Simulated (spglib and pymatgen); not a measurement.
Simulated powder pattern, Cu Kα, λ = 1.54184 Å (kinematic, ideal powder, no thermal factors, no anomalous dispersion; the 14 strongest lines at most, above 1 %, up to 2θ = 90°):

```json
[
 {"2θ (°)": "31.49", "I/Imax (%)": "99"},
 {"2θ (°)": "32.30", "I/Imax (%)": "27"},
 {"2θ (°)": "33.61", "I/Imax (%)": "21"},
 {"2θ (°)": "35.38", "I/Imax (%)": "23"},
 {"2θ (°)": "37.55", "I/Imax (%)": "59"},
 {"2θ (°)": "40.06", "I/Imax (%)": "75"},
 {"2θ (°)": "41.36", "I/Imax (%)": "47"},
 {"2θ (°)": "49.22", "I/Imax (%)": "34"},
 {"2θ (°)": "55.55", "I/Imax (%)": "100"},
 {"2θ (°)": "60.27", "I/Imax (%)": "32"},
 {"2θ (°)": "68.99", "I/Imax (%)": "11"},
 {"2θ (°)": "70.66", "I/Imax (%)": "14"},
 {"2θ (°)": "71.57", "I/Imax (%)": "52"},
 {"2θ (°)": "86.46", "I/Imax (%)": "11"}
]
```

Q: To which candidate does the pattern belong?
(A) Na5(CN2)3, Im-3m (No. 229), a = b = c = 7.2498 Å, α = β = γ = 90.00°
(B) Al5C3N, P6₃mc (No. 186), a = b = 3.3087 Å, c = 21.8276 Å, α = β = 90.00°, γ = 120.00°
(C) Nb3Al2N, P4₁32 (No. 213), a = b = c = 7.0634 Å, α = β = γ = 90.00°
(D) Zr2Al3C4, P6₃/mmc (No. 194), a = b = 3.3456 Å, c = 22.2253 Å, α = β = 90.00°, γ = 120.00°

A: B, Al5C3N, P6₃mc (No. 186), a = b = 3.3087 Å, c = 21.8276 Å, α = β = 90.00°, γ = 120.00°

Other candidates: Na5(CN2)3, DFT-relaxed, Materials Project mp-724972; Zr2Al3C4, DFT-relaxed, Materials Project mp-567748; Nb3Al2N, DFT-relaxed, Materials Project mp-1191953.

Structure: Materials Project mp-570079, relaxed with DFT. (spglib and pymatgen; tolerance 0.01 Å.)
